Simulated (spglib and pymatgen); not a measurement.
Ba₂PCl: one structure

Given:

```
CELL_PARAMETERS angstrom
      2.34059     1.35134     7.57533
     -2.34059     1.35134     7.57533
      0.00000    -2.70268     7.57533
ATOMIC_POSITIONS crystal
  Ba 0.75860 0.75860 0.75860
  Ba 0.24140 0.24140 0.24140
  P  0.50000 0.50000 0.50000
  Cl 0.00000 0.00000 0.00000
```

**Question.** What is the symmetry of this crystal? Give space group, standard cell and sites.

**Answer.** Trigonal, point group -3m, Pearson symbol hR4; the primitive cell holds 4 atoms. Sites, in one of the equivalent choices of origin:

Space group R-3m, hexagonal axes (No. 166); a = b = 4.681 Å, c = 22.726 Å, α = β = 90.00°, γ = 120.00°

| atom | site | symmetry | x | y | z |
|---|---|---|---|---|---|
| Ba | 6c | 3m | 0.0000 | 0.0000 | 0.2414 |
| P | 3b | -3m | 0.0000 | 0.0000 | 0.5000 |
| Cl | 3a | -3m | 0.0000 | 0.0000 | 0.0000 |

The structure is the DFT-relaxed one (GGA, GGA+U or r2SCAN) of Materials Project entry mp-27869. By spglib and pymatgen, symprec 0.01 Å.
